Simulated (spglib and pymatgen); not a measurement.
Data:

```xyz
20
Lattice="5.9456 0.0000 0.0000 2.9155 5.1913 0.0000 2.8423 1.6704 9.7749" Properties=species:S:1:pos:R:3 pbc="T T T"
Ba     5.8110     3.4114     8.5618
Ba     8.8179     5.1690     3.6578
Ba     2.8847     1.6884     6.1103
Sr     5.8937     3.4570     1.2189
Er     8.8607     5.1900     0.0078
Er     5.8527     3.4324     4.8786
Mo     8.7765     5.1470     7.3419
Mo     2.9281     1.7136     2.4330
O     10.1335     5.9423     8.5022
O      4.2911     2.5218     3.5688
O      7.4181     4.3443     6.1836
O      1.5643     0.9150     1.2961
O      5.9608     1.5542     6.0721
O      3.0656     3.3192     1.1808
O      8.6811     3.5675     8.6312
O      5.7344     5.3013     3.6969
O      4.2705     4.1939     6.2510
O      4.3544     0.7359     1.3568
O      7.3388     6.0982     8.4240
O      7.4073     2.6754     3.4896
```

Q: Find the space group, the conventional cell and the occupied Wyckoff positions.

A: Triclinic, point group 1, Pearson symbol aP20; the primitive cell holds 20 atoms. Sites, in one of the equivalent choices of origin:

Space group P1 (No. 1); a = 5.946 Å, b = 5.954 Å, c = 10.316 Å, α = 73.97°, β = 74.01°, γ = 60.68°

| atom | site | symmetry | x | y | z |
|---|---|---|---|---|---|
| Ba | 1a | 1 | 0.3746 | 0.3753 | 0.8759 |
| Ba | 1a | 1 | 0.8750 | 0.8753 | 0.3742 |
| Ba | 1a | 1 | 0.1255 | 0.1241 | 0.6251 |
| Sr | 1a | 1 | 0.6248 | 0.6258 | 0.1247 |
| Er | 1a | 1 | 0.9998 | 0.9995 | 0.0008 |
| Er | 1a | 1 | 0.5003 | 0.5006 | 0.4991 |
| Mo | 1a | 1 | 0.7494 | 0.7498 | 0.7511 |
| Mo | 1a | 1 | 0.2509 | 0.2500 | 0.2489 |
| O | 1a | 1 | 0.8645 | 0.8648 | 0.8698 |
| O | 1a | 1 | 0.3666 | 0.3683 | 0.3651 |
| O | 1a | 1 | 0.6347 | 0.6333 | 0.6326 |
| O | 1a | 1 | 0.1342 | 0.1336 | 0.1326 |
| O | 1a | 1 | 0.6568 | 0.0995 | 0.6212 |
| O | 1a | 1 | 0.1634 | 0.6005 | 0.1208 |
| O | 1a | 1 | 0.8403 | 0.4031 | 0.8830 |
| O | 1a | 1 | 0.3426 | 0.8995 | 0.3782 |
| O | 1a | 1 | 0.1173 | 0.6021 | 0.6395 |
| O | 1a | 1 | 0.6184 | 0.0971 | 0.1388 |
| O | 1a | 1 | 0.3823 | 0.8974 | 0.8618 |
| O | 1a | 1 | 0.8788 | 0.4005 | 0.3570 |

The structure is the DFT-relaxed one (GGA, GGA+U or r2SCAN) of Materials Project entry mp-1228234. Worked out with spglib and pymatgen to 0.01 Å.
